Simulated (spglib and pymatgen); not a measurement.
BaYCo4O7: one structure

A powder of BaYCo$_{4}$O$_{7}$ is hexagonal.

Simulated powder pattern, Cu Kα, λ = 1.54184 Å (kinematic, ideal powder, no thermal factors, no anomalous dispersion; the 18 strongest lines at most, above 1 %, up to 2θ = 90°):

```
2θ (°)  I/Imax (%)
------  ----------
27.88           39
30.37           59
32.84          100
33.46           72
34.42           20
46.55          8.1
49.32          8.1
50.90           26
52.55           26
55.14           38
57.61           36
63.18           11
66.51           12
68.28          7.7
68.86           13
80.42          7.6
81.74           14
83.84           11
```

Task: What lattice and cell parameters give these lines?

Result: Centring P, a = 6.4002 Å, b = 6.4002 Å, c = 10.4209 Å, α = 90.00°, β = 90.00°, γ = 120.00°. Lines: 27.88° (1 1 -2 0), 30.37° (1 0 -1 3), 32.84° (1 1 -2 2), 33.46° (2 0 -2 1), 34.42° (0004), 46.55° (1 0 -1 5), 49.32° (3 0 -3 0), 50.90° (2 1 -3 3), 52.55° (3 0 -3 2), 55.14° (2 0 -2 5), 57.61° (2 2 -4 0), 63.18° (2 0 -2 6), 66.51° (3 1 -4 3), 68.28° (4 0 -4 1), 68.86° (2 2 -4 4), 80.42° (3 2 -5 3), 81.74° (4 1 -5 2), 83.84° (4 0 -4 5). The structure behind the pattern has space group P6₃mc (No. 186); the lines alone need not fix it.

Structure: Materials Project mp-19151, relaxed with DFT. Worked out with spglib and pymatgen to 0.01 Å.
